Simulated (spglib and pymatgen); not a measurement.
# ErAsPd in Pnma

```cif
data_As4Er4Pd4
_chemical_formula_sum 'Er4 As4 Pd4'
_space_group_name_H-M_alt 'Pnma'
_space_group_IT_number 62
_space_group_name_Hall '-P 2ac 2n'
_cell_length_a 6.99846
_cell_length_b 4.07650
_cell_length_c 7.88229
_cell_angle_alpha 90.000
_cell_angle_beta 90.000
_cell_angle_gamma 90.000
loop_
_atom_site_label
_atom_site_type_symbol
_atom_site_symmetry_multiplicity
_atom_site_Wyckoff_symbol
_atom_site_fract_x
_atom_site_fract_y
_atom_site_fract_z
_atom_site_occupancy
Er1 Er 4 c 0.03300 0.25000 0.30800 1
As1 As 4 c 0.24514 0.25000 0.62070 1
Pd1 Pd 4 c 0.14291 0.25000 0.93674 1
```

Q: Describe the stacking of atomic layers parallel to (011) and the surface mesh of an ideal cut.

A: Surface mesh 6.998 Å × 8.874 Å, angle 90.0°, area 62.10 Å². The stacking repeats (up to a lateral shift) every 3.621 Å. Layers (atoms within 0.1 Å grouped), per mesh:

```json
[
 {"layer": "1", "height (Å)": "0.00", "atoms": "As2", "gap to next (Å)": "0.21"},
 {"layer": "2", "height (Å)": "0.21", "atoms": "Pd2", "gap to next (Å)": "0.92"},
 {"layer": "3", "height (Å)": "1.13", "atoms": "Er2", "gap to next (Å)": "0.42"},
 {"layer": "4", "height (Å)": "1.55", "atoms": "Er2", "gap to next (Å)": "0.92"},
 {"layer": "5", "height (Å)": "2.48", "atoms": "Pd2", "gap to next (Å)": "0.21"},
 {"layer": "6", "height (Å)": "2.68", "atoms": "As2", "gap to next (Å)": "0.94"}
]
```

Coordinates from mp-13271 of the Materials Project (computed, not measured). Analysis: spglib and pymatgen, 0.01 Å.
